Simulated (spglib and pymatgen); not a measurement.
# SrMg2(GaN2)2 structure problem

Space group Cm (No. 8); a = 11.752 Å, b = 3.345 Å, c = 8.322 Å, α = γ = 90.00°, β = 134.85°

| atom | site | symmetry | x | y | z |
|---|---|---|---|---|---|
| Sr | 2a | m | 0.4937 | 0.5000 | 0.9968 |
| Mg | 2a | m | 0.1355 | 0.5000 | 0.8134 |
| Mg | 2a | m | 0.1750 | 0.0000 | 0.5446 |
| Ga | 2a | m | 0.3654 | 0.0000 | 0.1737 |
| Ga | 2a | m | 0.3110 | 0.5000 | 0.4524 |
| N | 2a | m | 0.2772 | 0.5000 | 0.1878 |
| N | 2a | m | 0.2537 | 0.0000 | 0.8537 |
| N | 2a | m | 0.3979 | 0.0000 | 0.6333 |
| N | 2a | m | 0.0906 | 0.5000 | 0.3442 |

Problem. List the spots of the zero-order Laue zone for the beam along [101].

Solution. one of each Friedel pair, out to 0.90 1/Å (kinematic intensities, thin crystal, no double diffraction; above 0.5 % of the strongest):

```csv
hkl,g (1/Å),d (Å),I (%)
2 0 -2,0.240,4.161,2.8
1 1 -1,0.322,3.104,5.9
1 -1 -1,0.322,3.104,5.9
3 1 -3,0.468,2.135,7.4
3 -1 -3,0.468,2.135,7.4
020,0.598,1.673,100
2 2 -2,0.644,1.552,0.9
2 -2 -2,0.644,1.552,0.9
5 1 -5,0.671,1.490,41
5 -1 -5,0.671,1.490,41
6 0 -6,0.721,1.387,6.3
7 1 -7,0.893,1.120,0.6
7 -1 -7,0.893,1.120,0.6
1 3 -1,0.905,1.105,1.3
1 -3 -1,0.905,1.105,1.3
```

Coordinates from mp-1218201 of the Materials Project (computed, not measured). (spglib and pymatgen; tolerance 0.01 Å.)
